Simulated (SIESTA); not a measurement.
Parameter sweep on Sb2Te3 (R-3m, 5 atoms in the cell)

```
CELL_PARAMETERS angstrom
      2.18510     1.26157    10.75560
     -2.18510     1.26157    10.75560
      0.00000    -2.52314    10.75560
ATOMIC_POSITIONS crystal
  Sb 0.60420 0.60420 0.60420
  Sb 0.39580 0.39580 0.39580
  Te 0.78254 0.78254 0.78254
  Te 0.21746 0.21746 0.21746
  Te 0.00000 0.00000 0.00000
```

Base run A: SIESTA with GGA revPBE, numerical atomic orbitals TZP, PseudoDojo PBE standard norm-conserving potentials (rewritten from UPF to PSML), self-consistent single point.

Its settings: XC.functional = GGA; XC.authors = revPBE; potentials = PseudoDojo PBE standard; PAO.BasisSize = TZP; PAO.EnergyShift = 0.005 Ry; MeshCutoff = 400 Ry; kgrid.MonkhorstPack = 5 5 5; OccupationFunction = FD; ElectronicTemperature = 100 meV; MaxSCFIterations = 150; SCF.Mixer.Method = Pulay; SCF.Mixer.Weight = 0.25; SCF.Mixer.History = 8; SCF.DM.Tolerance = 1.0E-04.

The starting cell comes from a database of computed structures (which also holds hypothetical and non-ambient phases and stackings), without a prior relaxation at this level. Its lattice was rescaled by a random factor within 2.5 % of one. Spin-orbit coupling is off. Values carry the incompleteness of an atom-centred basis.

ΔF is the free energy per atom less that of run A. 

Run A gave: pressure (GPa) 0.45; largest force (eV/Å) 0.159; gap on the mesh (eV) 0.333; TS (meV/atom) 1.6.

Runs:
- B: OccupationFunction: FD → MP; ElectronicTemperature: 100 meV → 300 meV; OccupationMPOrder: default → 0
- C: ElectronicTemperature: 100 meV → 300 meV
- D: ElectronicTemperature: 100 meV → 10 K

### Question
What does run C change against A?

### Answer
The free energy goes down by 27.8 meV/atom, the pressure goes from 0.45 to 0.60 GPa, the largest force goes from 0.159 to 0.148 eV/Å and the gap on the mesh goes from 0.333 to 0.348 eV.

| run | ΔF (meV/atom) | pressure (GPa) | largest force (eV/Å) | gap on the mesh (eV) | TS (meV/atom) |
|---|---|---|---|---|---|
| A | 0.00 | 0.45 | 0.159 | 0.333 | 1.6 |
| B | -0.13 | 0.45 | 0.157 | 0.334 | 2.1 |
| C | -27.8 | 0.60 | 0.148 | 0.348 | 97.3 |
| D | 0.41 | 0.45 | 0.164 | 0.331 | 0.0 |
